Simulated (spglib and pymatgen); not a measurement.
Space group Pnma (No. 62); a = 7.134 Å, b = 10.042 Å, c = 7.064 Å, α = 90.00°, β = 90.00°, γ = 90.00°

| atom | site | symmetry | x | y | z |
|---|---|---|---|---|---|
| Ba | 4c | .m. | 0.0430 | 0.2500 | 0.0088 |
| Zr | 4b | -1 | 0.0000 | 0.0000 | 0.5000 |
| S | 4c | .m. | 0.0058 | 0.7500 | 0.4391 |
| S | 8d | 1 | 0.2867 | 0.0318 | 0.2866 |

In the conventional cell, repeated periodically, the Zr atom at (0.0000, 0.0000, 0.5000) of the first cell is replaced by Sc; no atom relaxes.

Give the symmetry of the changed crystal and its independent sites.

Triclinic, point group -1 (order 2, from 8), Pearson symbol aP20. Sites in one of the equivalent settings:

Space group P-1 (No. 2); a = 7.0636 Å, b = 7.1345 Å, c = 10.0418 Å, α = β = γ = 90.00°

```json
[
 {"atom": "Ba", "site": "2i", "symmetry": "1", "x": "0.0087", "y": "0.0430", "z": "0.2500"},
 {"atom": "Ba", "site": "2i", "symmetry": "1", "x": "0.4912", "y": "0.5430", "z": "0.2500"},
 {"atom": "Sc", "site": "1d", "symmetry": "-1", "x": "0.5000", "y": "0.0000", "z": "0.0000"},
 {"atom": "Zr", "site": "1c", "symmetry": "-1", "x": "0.0000", "y": "0.5000", "z": "0.0000"},
 {"atom": "Zr", "site": "1g", "symmetry": "-1", "x": "0.0000", "y": "0.5000", "z": "0.5000"},
 {"atom": "Zr", "site": "1f", "symmetry": "-1", "x": "0.5000", "y": "0.0000", "z": "0.5000"},
 {"atom": "S", "site": "2i", "symmetry": "1", "x": "0.4391", "y": "0.0058", "z": "0.7500"},
 {"atom": "S", "site": "2i", "symmetry": "1", "x": "0.0609", "y": "0.5058", "z": "0.7500"},
 {"atom": "S", "site": "2i", "symmetry": "1", "x": "0.2134", "y": "0.7867", "z": "0.0318"},
 {"atom": "S", "site": "2i", "symmetry": "1", "x": "0.2866", "y": "0.2867", "z": "0.0318"},
 {"atom": "S", "site": "2i", "symmetry": "1", "x": "0.2866", "y": "0.2867", "z": "0.4682"},
 {"atom": "S", "site": "2i", "symmetry": "1", "x": "0.2134", "y": "0.7867", "z": "0.4682"}
]
```

Structure: Materials Project mp-540771, relaxed with DFT. By spglib and pymatgen, symprec 0.01 Å.
